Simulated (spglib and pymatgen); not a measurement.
# LiAl2H6ClO6: one structure

LiAl2H6ClO6: hexagonal, a = 5.1598 Å, b = 5.1598 Å, c = 14.2846 Å, α = 90.00°, β = 90.00°, γ = 120.00°.

Problem. Compute d for (3 -1 2) and (1 1 -1) and their interplanar angle.

Solution. d(3 -1 2) = 1.644 Å, d(1 1 -1) = 2.539 Å, angle between normals 54.1°; both lie in the zone [-1 5 4].

Problem. Give the spacings of the planes (120) and (2 1 -1) and the angle between them.

Solution. d(120) = 1.689 Å, d(2 1 -1) = 1.677 Å, angle between normals 22.8°; both lie in the zone [-2 1 -3].

Problem. Compute d for (-1 0 1) and (-1 -2 3) and their interplanar angle.

Solution. d(-1 0 1) = 4.265 Å, d(-1 -2 3) = 1.592 Å, angle between normals 38.8°; both lie in the zone [111].

The structure is the DFT-relaxed one (GGA, GGA+U or r2SCAN) of Materials Project entry mp-643655. By spglib and pymatgen, symprec 0.01 Å.
